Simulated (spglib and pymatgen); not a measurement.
Simulated powder pattern, Cu Kα1, λ = 1.54056 Å (kinematic, ideal powder, no thermal factors, no anomalous dispersion; the 14 strongest lines at most, above 1 %, up to 2θ = 90°):

```tsv
2θ (°)	I/Imax (%)
20.23	78
23.40	47
25.53	38
28.76	42
30.55	100
33.33	98
35.42	19
42.45	33
45.84	26
49.03	34
50.96	32
52.09	17
60.59	18
63.26	33
```

Q: Pick the candidate that matches the pattern.
A. BaSi2, P6/mmm (No. 191), a = b = 4.1229 Å, c = 5.1389 Å, α = β = 90.00°, γ = 120.00°
B. MgB4, Pnma (No. 62), a = 5.4695 Å, b = 4.3781 Å, c = 7.4130 Å, α = β = γ = 90.00°
C. Ba6Mg23, Fm-3m (No. 225), a = b = c = 15.1939 Å, α = β = γ = 90.00°
D. Mg3Au, P-3c1 (No. 165), a = b = 7.9819 Å, c = 8.4351 Å, α = β = 90.00°, γ = 120.00°

A: C, Ba6Mg23, Fm-3m (No. 225), a = b = c = 15.1939 Å, α = β = γ = 90.00°

Other candidates: Mg3Au, DFT-relaxed, Materials Project mp-1557; MgB4, DFT-relaxed, Materials Project mp-365; BaSi2, DFT-relaxed, Materials Project mp-7701.

Structure: Materials Project mp-568512, relaxed with DFT. Worked out with spglib and pymatgen to 0.01 Å.
